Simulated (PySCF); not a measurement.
Computed Raman spectrum (relative Raman activity) of a molecule C₂H₄O₃Si. The structure is a stationary point at PBE-D3(BJ)/def2-SVP. One conformer was computed; it need not be the lowest. Computed with PBE-D3(BJ)/def2-SVP in PySCF 2.14.0. Frequencies are harmonic and unscaled.

Lines under 2 % of the strongest are left out, and lines within 2 cm⁻¹ are merged.

ν (cm⁻¹): 75 (vw), 156 (vw), 381 (vw), 799 (vw), 818 (vw), 961 (vw), 2083 (s), 3388 (m), 3771 (vs) (against the strongest line: vs over 80 %, s over 45 %, m over 15 %, w over 4 %, vw less)

### Question
Identify the compound among the candidates.
(A) O=CC1O[SiH2]O1
(B) O[Si]1(O)C=CO1
(C) O=C1OCO[SiH2]1
(D) C#C[Si](O)(O)O

### Answer
D, C#C[Si](O)(O)O
